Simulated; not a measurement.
# InAg (Pm-3m): a soft mode frozen in, part 2 of 3

Aim: this structure of InAg (Pm-3m) is to be tested for unstable modes, and one is followed downhill.

DFT PBEsol, scalar-relativistic, plane waves, PAW; PAW set soft_1.

So far, highest frequency on the path or at a solved wavevector (cm⁻¹): step 2 (phonons on a q mesh) 137. Also lowest frequency on the path (cm⁻¹): step 2 -47.1.

### 5. Energy along the mode, all amplitudes (two of the runs are shown above)

An imaginary frequency means negative curvature, so the energy should fall and then rise again as anharmonic terms take over.

This step gave:

```
depth at the lowest point sampled  : 14.24 meV/atom
largest atomic shift at that point : 0.32 Å
```

The energy from the parent by largest atomic shift:

| largest atomic shift (Å) | energy from the parent (meV/atom) |
| --- | --- |
| 0.000 | 0 |
| 0.040 | -0.489 |
| 0.080 | -1.92 |
| 0.140 | -5.45 |
| 0.220 | -11.1 |
| 0.320 | -14.2 |
| 0.450 | 7.83 |

Displacement at unit largest shift by atom:

| atom | x (Å) | y (Å) | z (Å) | size |
| --- | --- | --- | --- | --- |
| In1 | 0.000 | -0.315 | -0.633 | 0.707 |
| In2 | 0.000 | 0.315 | 0.633 | 0.707 |
| Ag3 | 0.000 | -0.895 | -0.445 | 1.000 |
| Ag4 | 0.000 | 0.895 | 0.445 | 1.000 |

The lowest of the steps tried is at 0.32 Å, 14.2 meV/atom below the parent; the bottom of the well need not coincide with a step.

### 6. Relaxation from the frozen mode

Starting from the lowest point found, all atoms and the cell are let go, so that strain and other modes of the same symmetry can join in.

input.yaml reads:

```yaml
crystal:
  lattice:
    - [-3.4242816456, 0.0, 0.0]
    - [0.0, -3.4242816456, -3.4242816456]
    - [0.0, -3.4242816456, 3.4242816456]
  atoms:
    - { symbol: In, position: [0.5, 0.0443089146, 0.4851172292] }
    - { symbol: In, position: [0.5, 0.4556910854, 0.0148827708] }
    - { symbol: Ag, position: [1.0, 0.5626401918, 0.5210400012] }
    - { symbol: Ag, position: [1.0, -0.0626401918, -0.0210400012] }
kpoints:
  mp_grid: { grid: [12, 10, 10] }
hamiltonian:
  xc: pbesol
  pseudopotentials: { kind: paw, paw: { folder: soft_1 }, xc_functional: pbe }
scf:
  occupations: { method: methfessel_paxton, width: 0.2 }
output:
  forces: true
  stress: true
  eigenvalues: true
relax:
  adjacent_minimum: "off"
  f_tol: 0.002
  max_steps: 120
  cell: { stress_tol: 0.03 }
```

Started as:

```
$ dft run input.yaml --threads 4 --pin off --max-ram 10240MiB --backend cpu --events-out ev --progress --plain --runs-dir out
```

Numbers of over 12 decimals in the logs are rounded to 6 here.

Log:

```text
[...]
Crystal: 4 atoms, lattice volume = 80.304 Å³
Basis set: ecut = 420 eV, 1535 PW (Γ), exchange–correlation on 48×72×72 points (8 copies of the dense FFT grid, shifted against one another)
Bands: 39, of which v1, the nominal top of the filled ones, is band 32 counted from 1 (31 counted from 0)
Symmetry: 4 space group operations
[...]
k-points: 364 of 1200
[...]
SCF iter   1: F=—  HF=-26097.041242 eV  |F-HF|=—  |Δ(HF+E_count)|=         —  Δρ=8.15e-2  dr2=6.73e0  ethr=3.10e-3  ⟨swp⟩=6.1  Hψ=50866  notcnv=0
[...]
SCF iter   8: F=-26095.473855 eV  HF=-26095.473855 eV  |F-HF|=4.81e-8  |Δ(HF+E_count)|=   2.01e-7  S|Δr|=    0.00e0  Δρ=9.36e-6  dr2=9.67e-8  ethr=1.56e-10  ⟨swp⟩=10.4  Hψ=68531  notcnv=0
SCF 1 converged in 8 iterations: F = -26095.473855 eV  dr2 = 9.67e-8
[...]
relax step   1: F+E_penalty+E_count = -26095.47385498 eV  Δ(F+E_penalty+E_count) = +0.000e0 eV  max|allowed force component| = 1.034e-1 eV/Å  Δτ_max = 0.0000 Å  P = +0.040 GPa  Ω = 80.304 Å³  (8 SCF iters, dr2 threshold 1.00e-7 eV, accepted)
Crystal: 4 atoms, lattice volume = 80.054 Å³
Basis set: ecut = 420 eV, 1561 PW (Γ), exchange–correlation on 48×72×72 points (8 copies of the dense FFT grid, shifted against one another)
[...]
SCF iter   6: F=-26095.518028 eV  HF=-26095.518029 eV  |F-HF|=1.61e-7  |Δ(HF+E_count)|=   7.31e-7  S|Δr|=    0.00e0  Δρ=1.73e-5  dr2=3.08e-7  ethr=6.25e-10  ⟨swp⟩=3.8  Hψ=59159  notcnv=0
the search or the solves at the SCF's close seem to have found levels that the self-consistency loop had missed (the run counts 1). By its estimate they hold under 1e-12 electrons; where the run keeps them, the occupations were computed again with them
SCF 2 converged in 6 iterations: F = -26095.518028 eV  dr2 = 3.08e-7
relax step   2: F+E_penalty+E_count = -26095.51802842 eV  Δ(F+E_penalty+E_count) = -4.417e-2 eV  max|allowed force component| = 1.003e-1 eV/Å  Δτ_max = 0.0478 Å  P = -0.166 GPa  Ω = 80.054 Å³  energy of the carried Pulay correction = +6.852e-5 eV  (6 SCF iters, dr2 threshold 4.00e-7 eV, accepted)
Crystal: 4 atoms, lattice volume = 78.443 Å³
Basis set: ecut = 420 eV, 1517 PW (Γ), exchange–correlation on 48×72×72 points (8 copies of the dense FFT grid, shifted against one another)
[...]
SCF iter   7: F=-26095.577002 eV  HF=-26095.577002 eV  |F-HF|=1.06e-7  |Δ(HF+E_count)|=   2.87e-7  S|Δr|=    0.00e0  Δρ=1.17e-5  dr2=1.43e-7  ethr=6.25e-10  ⟨swp⟩=5.9  Hψ=60447  notcnv=0
SCF 3 converged in 7 iterations: F = -26095.577002 eV  dr2 = 1.43e-7
relax step   3: F+E_penalty+E_count = -26095.57700164 eV  Δ(F+E_penalty+E_count) = -5.897e-2 eV  max|allowed force component| = 1.610e-1 eV/Å  Δτ_max = 0.1235 Å  P = +1.017 GPa  Ω = 78.443 Å³  energy of the carried Pulay correction = +5.163e-4 eV  (7 SCF iters, dr2 threshold 4.00e-7 eV, accepted)
[... from here on, the SCF cycles and remarks between the steps are left out ...]
relax step   4: F+E_penalty+E_count = -26095.47635003 eV  Δ(F+E_penalty+E_count) = +1.007e-1 eV  max|allowed force component| = 7.331e-1 eV/Å  Δτ_max = 0.1463 Å  P = -0.762 GPa  Ω = 79.867 Å³  energy of the carried Pulay correction = +1.199e-4 eV  (7 SCF iters, dr2 threshold 4.00e-7 eV, rejected (line search))
relax step   5: F+E_penalty+E_count = -26095.59084870 eV  Δ(F+E_penalty+E_count) = -1.385e-2 eV  max|allowed force component| = 3.173e-2 eV/Å  Δτ_max = 0.0229 Å  P = -0.625 GPa  Ω = 79.736 Å³  energy of the carried Pulay correction = +1.561e-4 eV  (11 SCF iters, accepted)
relax step   6: F+E_penalty+E_count = -26095.59188322 eV  Δ(F+E_penalty+E_count) = -1.035e-3 eV  max|allowed force component| = 5.159e-2 eV/Å  Δτ_max = 0.0279 Å  P = -0.093 GPa  Ω = 79.107 Å³  energy of the carried Pulay correction = +3.305e-4 eV  (6 SCF iters, dr2 threshold 4.00e-7 eV, accepted)
relax step   7: F+E_penalty+E_count = -26095.59496567 eV  Δ(F+E_penalty+E_count) = -3.082e-3 eV  max|allowed force component| = 1.135e-2 eV/Å  Δτ_max = 0.0187 Å  P = +0.128 GPa  Ω = 78.864 Å³  energy of the carried Pulay correction = +3.984e-4 eV  (6 SCF iters, dr2 threshold 4.00e-7 eV, accepted)
relax step   8: F+E_penalty+E_count = -26095.59567778 eV  Δ(F+E_penalty+E_count) = -7.121e-4 eV  max|allowed force component| = 4.443e-3 eV/Å  Δτ_max = 0.0033 Å  P = -0.031 GPa  Ω = 78.986 Å³  energy of the carried Pulay correction = +3.642e-4 eV  (5 SCF iters, dr2 threshold 2.52e-7 eV, accepted)
relax step   9: F+E_penalty+E_count = -26095.59672125 eV  Δ(F+E_penalty+E_count) = -1.043e-3 eV  max|allowed force component| = 8.051e-3 eV/Å  Δτ_max = 0.0072 Å  P = -0.049 GPa  Ω = 78.944 Å³  energy of the carried Pulay correction = +3.759e-4 eV  (6 SCF iters, dr2 threshold 2.08e-8 eV, accepted)
relax step  10: F+E_penalty+E_count = -26095.59763736 eV  Δ(F+E_penalty+E_count) = -9.161e-4 eV  max|allowed force component| = 4.943e-3 eV/Å  Δτ_max = 0.0118 Å  P = +0.006 GPa  Ω = 78.852 Å³  energy of the carried Pulay correction = +4.015e-4 eV  (6 SCF iters, dr2 threshold 4.08e-8 eV, accepted)
relax step  11: F+E_penalty+E_count = -26095.59774394 eV  Δ(F+E_penalty+E_count) = -1.066e-4 eV  max|allowed force component| = 1.727e-3 eV/Å  Δτ_max = 0.0017 Å  P = +0.093 GPa  Ω = 78.763 Å³  energy of the carried Pulay correction = +4.264e-4 eV  (5 SCF iters, dr2 threshold 2.96e-8 eV, accepted)
relax step  12: F+E_penalty+E_count = -26095.59778171 eV  Δ(F+E_penalty+E_count) = -3.778e-5 eV  max|allowed force component| = 1.906e-4 eV/Å  Δτ_max = 0.0006 Å  P = -0.002 GPa  Ω = 78.865 Å³  energy of the carried Pulay correction = +3.979e-4 eV  (5 SCF iters, dr2 threshold 5.50e-8 eV, accepted)
[...]
SCF iter   7: F=-26095.597634 eV  HF=-26095.597634 eV  |F-HF|=3.64e-12  |Δ(HF+E_count)|=  1.09e-11  S|Δr|=    0.00e0  Δρ=2.59e-8  dr2=8.74e-13  ethr=1.00e-12  ⟨swp⟩=5.0  Hψ=52480  notcnv=0
SCF 13 converged in 7 iterations: F = -26095.597634 eV  dr2 = 8.74e-13
relax step  13: F+E_penalty+E_count = -26095.59763353 eV  Δ(F+E_penalty+E_count) = +1.482e-4 eV  max|allowed force component| = 2.888e-4 eV/Å  Δτ_max = 0.0000 Å  P = -0.018 GPa  Ω = 78.865 Å³  stress off target by 2.54e-2 GPa  SCF on the basis re-selected at this cell (its energy is not comparable with the rows above)  (7 SCF iters)
basis re-selected at this cell: Δ(F+E_penalty+E_count) = +1.482e-4 eV, ΔP = -0.015 GPa vs the last step (what re-selecting the basis moved, of the pressure what is left beyond the Pulay correction that the steps carried, after the strain that the cell walked since its last selection, with what the two solves' SCF thresholds leave and, on support functions, any second-order correction that the steps lacked; it is no m [...]
SCF converged after 7 iterations
[...]
Free energy (F): -26095.597634 eV
[...]
Internal energy: -26095.596906 eV  (E = F + TS)
E sigma→0 (E₀):  -26095.597452 eV
Entropy (-TS):   -0.000728 eV (-0.182 meV/atom)
Fermi energy:    14.778669 eV
[...]
--- Forces (eV/Å), atoms counted from 1 ---
  atom   1  In     0.00000000    -0.00000665    -0.00019890
  atom   2  In     0.00000000     0.00000665     0.00019890
  atom   3  Ag     0.00000000    -0.00028879    -0.00026505
  atom   4  Ag     0.00000000     0.00028879     0.00026505
  max |Σ_I F_I| component: 0.00e0 eV/Å
--- Stress (GPa, compression-positive) ---
       -0.025401       0.000000      -0.000000
        0.000000      -0.014022       0.004605
       -0.000000       0.004605      -0.013479
  P = ⅓ Tr σ = -0.0176 GPa (-0.176 kbar)
--- Band table (eV; the first three rows and the last of 364) ---
  k-point 0: bands = [... 28 lower, 10.4188, 11.6563, 12.1753, 12.8021, 13.8438, 17.8282, 18.1022, 19.3859, ... 3 higher]
  k-point 1: bands = [... 28 lower, 10.4087, 11.1149, 12.2004, 12.9518, 14.4020, 17.4775, 17.5406, 20.1520, ... 3 higher]
  k-point 2: bands = [... 28 lower, 10.3510, 10.3834, 12.2883, 13.0428, 15.5222, 16.6245, 17.0437, 21.0919, ... 3 higher]
  k-point 363: bands = [... 28 lower, 12.2886, 12.2886, 12.6217, 12.6220, 14.0399, 14.0399, 15.6799, 15.6800, ... 3 higher]
--- Relaxed structure (12 steps of the walk, 11 accepted, 1 SCFs on fresh bases) ---
  F+E_penalty+E_count = -26095.59763353 eV   max|allowed force component| = 2.888e-4 eV/Å   (the final SCF, on the basis selected at the relaxed cell)
  cell:  # Å, volume = 78.8651 Å³
    - [-3.089529, 0.0, 0.0]
    - [0.0, -3.584887, -3.584851]
    - [0.0, -3.560342, 3.560305]
  atoms:
    - { symbol: In, position: [0.5, 0.071280, 0.500011] }
    - { symbol: In, position: [0.5, 0.428720, -1.095518067412149e-5] }
    - { symbol: Ag, position: [1.0, 0.586121, 0.499991] }
    - { symbol: Ag, position: [1.0, -0.086121, 9.461055026464826e-6] }
```

It took 3.4 min on 4 threads of Arm Neoverse V1, shared host; peak memory 1 GiB.

Step by step:

| step | energy less that of the first step (eV) | largest force component (eV/Å) | pressure (GPa) | volume (Å³) |
| --- | --- | --- | --- | --- |
| 1 | 0.0000 | 0.1034 | 0.04 | 80.30 |
| 2 | -0.0442 | 0.1003 | -0.17 | 80.05 |
| 3 | -0.1031 | 0.1610 | 1.02 | 78.44 |
| 4 | -0.0025 | 0.7331 | -0.76 | 79.87 |
| 5 | -0.1170 | 0.0317 | -0.63 | 79.74 |
| 6 | -0.1180 | 0.0516 | -0.09 | 79.11 |
| 7 | -0.1211 | 0.0114 | 0.13 | 78.86 |
| 8 | -0.1218 | 0.0044 | -0.03 | 78.99 |
| 9 | -0.1229 | 0.0081 | -0.05 | 78.94 |
| 10 | -0.1238 | 0.0049 | 0.01 | 78.85 |
| 11 | -0.1239 | 0.0017 | 0.09 | 78.76 |
| 12 | -0.1239 | 0.0002 | 0.00 | 78.87 |
| 13* | -0.1238 | 0.0003 | -0.02 | 78.87 |

Relaxation steps marked * repeat the geometry before them on a plane-wave basis chosen anew for their cell, so energy and pressure can jump there. Relaxation step 4 was tried and not accepted.

The run keeps the 4 symmetry operations that it works with, so distortions that break them were not tested.

| cell as run | before | after | change |
| --- | --- | --- | --- |
| a (Å) | 3.424 | 3.090 | -9.8 % |
| b (Å) | 4.843 | 5.070 | +4.7 % |
| c (Å) | 4.843 | 5.035 | +4.0 % |
| volume (Å³/atom) | 20.08 | 19.72 | -1.8 % |

The atoms that moved most (Å, as changes of fractional coordinates times the final cell):

| atom | dx | dy | dz | length |
| --- | --- | --- | --- | --- |
| Ag3 | 0.000 | -0.009 | -0.159 | 0.159 |
| Ag4 | 0.000 | 0.009 | 0.159 | 0.159 |
| In2 | 0.000 | 0.150 | 0.044 | 0.156 |
| In1 | 0.000 | -0.150 | -0.044 | 0.156 |

The relaxed structure:

```xyz
4
Lattice="-3.0895 0.0000 0.0000 0.0000 -3.5849 -3.5849 0.0000 -3.5603 3.5603" Properties=species:S:1:pos:R:3 pbc="T T T"
In   -1.5448   -2.0357    1.5247
In   -1.5448   -1.5369   -1.5369
Ag   -3.0895   -3.8813   -0.3210
Ag   -3.0895    0.3087    0.3088
```

This step gave:

```
pressure        : -0.01763 GPa
volume per atom : 19.72 Å³
```

The distorted start has space group P2/m; the relaxation ends in Pmma.

### 7. The new phase in its own primitive cell

The relaxed structure is symmetrised, reduced to its primitive cell and relaxed tightly, as its phonons need.

input.yaml, the sections that differ from step 6:

```yaml
crystal:
  lattice:
    - [5.0350577624, 0.0, 0.0]
    - [0.0, 3.0895290761, 0.0]
    - [0.0, 0.0, 5.0697703412]
  atoms:
    - { symbol: In, position: [0.25, 0.5, 0.8212801281] }
    - { symbol: In, position: [0.75, 0.5, 0.1787198719] }
    - { symbol: Ag, position: [0.25, 0.0, 0.3361210195] }
    - { symbol: Ag, position: [0.75, 0.0, 0.6638789805] }
kpoints:
  mp_grid: { grid: [8, 14, 8] }
relax:
  adjacent_minimum: "off"
  f_tol: 0.001
  max_steps: 60
  cell: { stress_tol: 0.01 }
# hamiltonian, scf, output: as in step 6
```

Log:

```text
[...]
Crystal: 4 atoms, lattice volume = 78.865 Å³
Basis set: ecut = 420 eV, 1527 PW (Γ), exchange–correlation on 72×48×72 points (8 copies of the dense FFT grid, shifted against one another)
Bands: 39, of which v1, the nominal top of the filled ones, is band 32 counted from 1 (31 counted from 0)
Symmetry: 8 space group operations
[...]
k-points: 200 of 896
[...]
--- Relaxed structure (5 steps of the walk, 5 accepted, 1 SCFs on fresh bases) ---
[...]
cell:  # Å, volume = 78.8833 Å³
    - [5.042598, 0.0, 0.0]
    - [0.0, 3.062723, 0.0]
    - [0.0, 0.0, 5.107674]
  atoms:
    - { symbol: In, position: [0.25, 0.5, 0.821484] }
    - { symbol: In, position: [0.75, 0.5, 0.178516] }
    - { symbol: Ag, position: [0.25, 0.0, 0.336168] }
    - { symbol: Ag, position: [0.75, 0.0, 0.663832] }
[key lines of the parts left out:]
SCF converged after 6 iterations
Free energy (F): -26095.598001 eV
Fermi energy:    14.820191 eV
P = ⅓ Tr σ = 0.0001 GPa (0.001 kbar)
```

The job ended after 48 s (4 threads; peak memory 0.72 GiB; 3.1 min of CPU time).

Step by step:

| step | energy less that of the first step (eV) | largest force component (eV/Å) | pressure (GPa) | volume (Å³) |
| --- | --- | --- | --- | --- |
| 1 | 0.0000 | 0.0113 | 0.12 | 78.87 |
| 2 | -0.0014 | 0.0174 | -0.13 | 79.07 |
| 3 | -0.0017 | 0.0095 | 0.07 | 78.81 |
| 4 | -0.0017 | 0.0007 | -0.01 | 78.90 |
| 5 | -0.0017 | 0.0004 | 0.00 | 78.88 |
| 6* | -0.0018 | 0.0004 | 0.00 | 78.88 |

Relaxation steps marked * repeat the geometry before them on a plane-wave basis chosen anew for their cell, so energy and pressure can jump there.

The run keeps the 8 symmetry operations that it works with, so distortions that break them were not tested.

| conventional cell, symmetrised | before | after | change |
| --- | --- | --- | --- |
| a (Å) | 5.035 | 5.043 | +0.1 % |
| b (Å) | 3.090 | 3.063 | -0.9 % |
| c (Å) | 5.070 | 5.108 | +0.7 % |
| volume (Å³/atom) | 19.72 | 19.72 | +0.0 % |

This step gave:

| Quantity | Value |
| --- | --- |
| pressure | 8.61e-5 GPa |

The largest force component left is 0.43 meV/Å and the pressure is 0.000 GPa, within the tolerances set. The cell now holds 19.72 Å³/atom.

(Continued in part 3 of 3.)

[Logs are printed without paths, hosts, clocks, repeated set-up lines and the standing remarks that a program may print on its own settings, such as how far it seeks lower states.]

[Hosts, paths, dates, database ids (printed as entryN), source tags and the programs' standing remarks are cut or masked in the printed files.]
